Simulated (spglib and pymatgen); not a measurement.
Space group P-4m2 (No. 115); a = b = 4.486 Å, c = 6.276 Å, α = β = γ = 90.00°

```tsv
atom	site	symmetry	x	y	z
Zn	1a	-4m2	0.0000	0.0000	0.0000
Sn	1c	-4m2	0.5000	0.5000	0.5000
Sb	2g	2mm.	0.0000	0.5000	0.2224
```

The cell is strained by +2 % along [001]; perpendicular directions and fractional coordinates are kept.

Q: Give the symmetry of the changed crystal and its independent sites.

A: Tetragonal, point group -42m (order 8, from 8), Pearson symbol tP4. Sites in one of the equivalent settings:

Space group P-4m2 (No. 115); a = 4.486 Å, b = 4.486 Å, c = 6.401 Å, α = 90.00°, β = 90.00°, γ = 90.00°

| atom | site | symmetry | x | y | z |
|---|---|---|---|---|---|
| Zn | 1a | -4m2 | 0.0000 | 0.0000 | 0.0000 |
| Sn | 1c | -4m2 | 0.5000 | 0.5000 | 0.5000 |
| Sb | 2g | 2mm. | 0.0000 | 0.5000 | 0.2224 |

Coordinates from mp-1215452 of the Materials Project (computed, not measured). (spglib and pymatgen; tolerance 0.01 Å.)
